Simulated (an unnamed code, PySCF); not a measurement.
Breaking the Si1–Si2 bond in H4Si2 (SMILES [SiH2]=[SiH2]) (multiplicity 1 held, fragments rigid). Energies count from the point at 2.159 Å.
Geometry at that point (charge 0, multiplicity 1):
```xyz
6

Si    -1.06325    -0.03369     0.18322
Si     1.06325     0.03369    -0.18322
H     -1.87856     1.17244    -0.07377
H     -1.80227    -1.28606    -0.08306
H      1.87856    -1.17244     0.07377
H      1.80227     1.28606     0.08306
```

U- levels take the lowest unrestricted solution at each point, which mixes spins at long bonds. Active spaces are followed from a long bond inwards. Curves can end on different states.

Correlated levels freeze the cores. Rows in 6-31G* carry no dispersion term and start afresh at each structure (6-31G* with six Cartesian d functions).

Codes used: unnamed code; PySCF for 6-31G* rows. Each number belongs to the level named beside it.

### Question
What is the computed energy at R = 6.908 Å (U-B3LYP/6-31G*)?

### Answer
317 kJ/mol

Doubts at one or more of the structures used: a spin-contaminated determinant (U-B3LYP/6-31G*).
